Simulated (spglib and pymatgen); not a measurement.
**Pr12(MnC3)5 in P-62m**

Space group P-62m (No. 189); a = b = 10.842 Å, c = 5.387 Å, α = β = 90.00°, γ = 120.00°

| atom | site | symmetry | x | y | z |
|---|---|---|---|---|---|
| Pr | 3f | m2m | 0.2072 | 0.2072 | 0.0000 |
| Pr | 6k | m.. | 0.2715 | 0.4583 | 0.5000 |
| Pr | 3f | m2m | 0.0000 | 0.4227 | 0.0000 |
| Mn | 3g | m2m | 0.8474 | 0.8474 | 0.5000 |
| Mn | 2c | -6.. | 0.3333 | 0.6667 | 0.0000 |
| C | 3g | m2m | 0.6780 | 0.6780 | 0.5000 |
| C | 3g | m2m | 0.1975 | 0.1975 | 0.5000 |
| C | 3g | m2m | 0.5547 | 0.5547 | 0.5000 |
| C | 6j | m.. | 0.2871 | 0.4851 | 0.0000 |

Question: What layers does a cut along (001) meet, and what is the surface unit cell?

Answer: Surface mesh 10.842 Å × 10.842 Å, angle 120.0°, area 101.81 Å². The stacking repeats (up to a lateral shift) every 5.387 Å. Layers (atoms within 0.1 Å grouped), per mesh:

| layer | height (Å) | atoms | gap to next (Å) |
|---|---|---|---|
| 1 | 0.00 | C9 Mn3 Pr6 | 2.69 |
| 2 | 2.69 | C6 Mn2 Pr6 | 2.69 |

Structure: Materials Project mp-1209974, relaxed with DFT. (spglib and pymatgen; tolerance 0.01 Å.)
